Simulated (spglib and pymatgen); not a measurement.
**Ga(SiNi₃)₂: a form to analyse**

Ga(SiNi3)2: monoclinic, a = 4.9420 Å, b = 3.7119 Å, c = 21.3638 Å, α = 90.00°, β = 90.52°, γ = 90.00°.

**Question.** Compute d for (-2 3 3) and (1 1 -1) and their interplanar angle.

**Answer.** d(-2 3 3) = 1.094 Å, d(1 1 -1) = 2.942 Å, angle between normals 65.3°; both lie in the zone [-6 1 -5].

**Question.** Compute d for (311) and (131) and their interplanar angle.

**Answer.** d(311) = 1.501 Å, d(131) = 1.198 Å, angle between normals 51.9°; both lie in the zone [-1 -1 4].

**Question.** Give the spacings of the planes (0 3 -1) and (332) and the angle between them.

**Answer.** d(0 3 -1) = 1.235 Å, d(332) = 0.985 Å, angle between normals 37.9°; both lie in the zone [3 -1 -3].

Coordinates from mp-1225418 of the Materials Project (computed, not measured). (spglib and pymatgen; tolerance 0.01 Å.)
